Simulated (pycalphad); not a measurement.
**Phase fractions of W-31.5Al (at.%)**

All values are pycalphad results on the COST 507 light-alloy database (1999) (1 atm), not direct measurements. No gas phase is included, though pure Al would boil below 2777 °C. The data set is of 1999 and partly superseded. Amounts are mole fractions of atoms. Kinetics are ignored, which matters at the lower temperatures.

```json
[
 {"T (°C)": "2777", "LIQUID": "0.527", "BCC_A2": "0.473", "AL2W": "-", "AL4W": "-"},
 {"T (°C)": "2677", "LIQUID": "0.496", "BCC_A2": "0.504", "AL2W": "-", "AL4W": "-"},
 {"T (°C)": "2577", "LIQUID": "0.471", "BCC_A2": "0.529", "AL2W": "-", "AL4W": "-"},
 {"T (°C)": "2477", "LIQUID": "0.450", "BCC_A2": "0.550", "AL2W": "-", "AL4W": "-"},
 {"T (°C)": "2377", "LIQUID": "0.433", "BCC_A2": "0.567", "AL2W": "-", "AL4W": "-"},
 {"T (°C)": "2277", "LIQUID": "0.417", "BCC_A2": "0.583", "AL2W": "-", "AL4W": "-"},
 {"T (°C)": "2177", "LIQUID": "0.402", "BCC_A2": "0.598", "AL2W": "-", "AL4W": "-"},
 {"T (°C)": "2077", "LIQUID": "0.389", "BCC_A2": "0.611", "AL2W": "-", "AL4W": "-"},
 {"T (°C)": "1977", "LIQUID": "0.376", "BCC_A2": "0.624", "AL2W": "-", "AL4W": "-"},
 {"T (°C)": "1877", "LIQUID": "0.362", "BCC_A2": "0.638", "AL2W": "-", "AL4W": "-"},
 {"T (°C)": "1777", "LIQUID": "0.348", "BCC_A2": "0.652", "AL2W": "-", "AL4W": "-"},
 {"T (°C)": "1677", "LIQUID": "0.333", "BCC_A2": "0.667", "AL2W": "-", "AL4W": "-"},
 {"T (°C)": "1577", "LIQUID": "-", "BCC_A2": "0.628", "AL2W": "0.372", "AL4W": "-"},
 {"T (°C)": "1477", "LIQUID": "-", "BCC_A2": "0.643", "AL2W": "0.357", "AL4W": "-"},
 {"T (°C)": "1377", "LIQUID": "-", "BCC_A2": "0.668", "AL2W": "0.332", "AL4W": "-"},
 {"T (°C)": "1277", "LIQUID": "-", "BCC_A2": "0.753", "AL2W": "-", "AL4W": "0.247"},
 {"T (°C)": "1177", "LIQUID": "-", "BCC_A2": "0.733", "AL2W": "-", "AL4W": "0.267"},
 {"T (°C)": "1077", "LIQUID": "-", "BCC_A2": "0.716", "AL2W": "-", "AL4W": "0.284"},
 {"T (°C)": "977", "LIQUID": "-", "BCC_A2": "0.702", "AL2W": "-", "AL4W": "0.298"},
 {"T (°C)": "877", "LIQUID": "-", "BCC_A2": "0.689", "AL2W": "-", "AL4W": "0.311"},
 {"T (°C)": "777", "LIQUID": "-", "BCC_A2": "0.677", "AL2W": "-", "AL4W": "0.323"},
 {"T (°C)": "677", "LIQUID": "-", "BCC_A2": "0.666", "AL2W": "-", "AL4W": "0.334"},
 {"T (°C)": "577", "LIQUID": "-", "BCC_A2": "0.656", "AL2W": "-", "AL4W": "0.344"},
 {"T (°C)": "477", "LIQUID": "-", "BCC_A2": "0.646", "AL2W": "-", "AL4W": "0.354"},
 {"T (°C)": "377", "LIQUID": "-", "BCC_A2": "0.637", "AL2W": "-", "AL4W": "0.363"},
 {"T (°C)": "277", "LIQUID": "-", "BCC_A2": "0.628", "AL2W": "-", "AL4W": "0.372"}
]
```

Database names, with the compositions (at.%) that they take in these runs: AL2W: Al 67 W 33; AL4W: Al 80 W 20. BCC_A2 is bcc.
